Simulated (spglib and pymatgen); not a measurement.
Space group Fm-3m (No. 225); a = b = c = 10.6463 Å, α = β = γ = 90.00°

```
atom  site  symmetry       x       y       z
----  ----  --------  ------  ------  ------
Cs      8c      -43m  0.2500  0.2500  0.2500
Li      4b      m-3m  0.5000  0.5000  0.5000
Tb      4a      m-3m  0.0000  0.0000  0.0000
Cl     24e      4m.m  0.0000  0.0000  0.2499
```

Generate every atomic position in the conventional cell.

40 atoms, in fractional coordinates:

| atom | x | y | z |
|---|---|---|---|
| Cs | 0.2500 | 0.2500 | 0.2500 |
| Cs | 0.2500 | 0.2500 | 0.7500 |
| Cs | 0.2500 | 0.7500 | 0.2500 |
| Cs | 0.2500 | 0.7500 | 0.7500 |
| Cs | 0.7500 | 0.2500 | 0.2500 |
| Cs | 0.7500 | 0.2500 | 0.7500 |
| Cs | 0.7500 | 0.7500 | 0.2500 |
| Cs | 0.7500 | 0.7500 | 0.7500 |
| Li | 0.0000 | 0.0000 | 0.5000 |
| Li | 0.0000 | 0.5000 | 0.0000 |
| Li | 0.5000 | 0.0000 | 0.0000 |
| Li | 0.5000 | 0.5000 | 0.5000 |
| Tb | 0.0000 | 0.0000 | 0.0000 |
| Tb | 0.0000 | 0.5000 | 0.5000 |
| Tb | 0.5000 | 0.0000 | 0.5000 |
| Tb | 0.5000 | 0.5000 | 0.0000 |
| Cl | 0.0000 | 0.0000 | 0.2500 |
| Cl | 0.0000 | 0.0000 | 0.7500 |
| Cl | 0.0000 | 0.2500 | 0.0000 |
| Cl | 0.0000 | 0.2500 | 0.5000 |
| Cl | 0.0000 | 0.5000 | 0.2500 |
| Cl | 0.0000 | 0.5000 | 0.7500 |
| Cl | 0.0000 | 0.7500 | 0.0000 |
| Cl | 0.0000 | 0.7500 | 0.5000 |
| Cl | 0.2500 | 0.0000 | 0.0000 |
| Cl | 0.2500 | 0.0000 | 0.5000 |
| Cl | 0.2500 | 0.5000 | 0.0000 |
| Cl | 0.2500 | 0.5000 | 0.5000 |
| Cl | 0.5000 | 0.0000 | 0.2500 |
| Cl | 0.5000 | 0.0000 | 0.7500 |
| Cl | 0.5000 | 0.2500 | 0.0000 |
| Cl | 0.5000 | 0.2500 | 0.5000 |
| Cl | 0.5000 | 0.5000 | 0.2500 |
| Cl | 0.5000 | 0.5000 | 0.7500 |
| Cl | 0.5000 | 0.7500 | 0.0000 |
| Cl | 0.5000 | 0.7500 | 0.5000 |
| Cl | 0.7500 | 0.0000 | 0.0000 |
| Cl | 0.7500 | 0.0000 | 0.5000 |
| Cl | 0.7500 | 0.5000 | 0.0000 |
| Cl | 0.7500 | 0.5000 | 0.5000 |

Coordinates from mp-1112669 of the Materials Project (computed, not measured). Analysis: spglib and pymatgen, 0.01 Å.
